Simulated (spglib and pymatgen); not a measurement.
The cell below is in an arbitrary setting: basis, origin, orientation and order of atoms are not standard.

```
CELL_PARAMETERS angstrom
     -2.43842    -6.71179     7.10832
     -3.69332     4.07886     2.58029
     -1.90722     5.40907    -4.11757
ATOMIC_POSITIONS crystal
  O  0.59451 0.21480 0.70506
  O  0.59328 0.71414 0.70352
  O  0.59697 0.01044 0.11026
  O  0.59820 0.51110 0.11180
  O  0.99664 0.81078 0.01024
  O  0.99725 0.31206 0.01054
  O  0.19484 0.41446 0.80508
  O  0.19423 0.91318 0.80478
  V  0.58753 0.86601 0.89523
  V  0.59597 0.35757 0.41211
  V  0.60395 0.35923 0.92009
  V  0.59551 0.86767 0.40321
```

Question: Reduce this cell to its standard setting and name the space group.

Answer: Monoclinic, point group 2/m, Pearson symbol mP12; the primitive cell holds 12 atoms. Sites, in one of the equivalent choices of origin:

Space group P2₁/c (No. 14); a = 5.436 Å, b = 4.505 Å, c = 5.434 Å, α = γ = 90.00°, β = 112.01°

```tsv
atom	site	symmetry	x	y	z
V	4e	1	0.2492	0.0042	0.2452
O	4e	1	0.8998	0.2017	0.0991
O	4e	1	0.4008	0.2986	0.1010
```

Structure: Materials Project mp-1102963, relaxed with DFT. (spglib and pymatgen; tolerance 0.01 Å.)
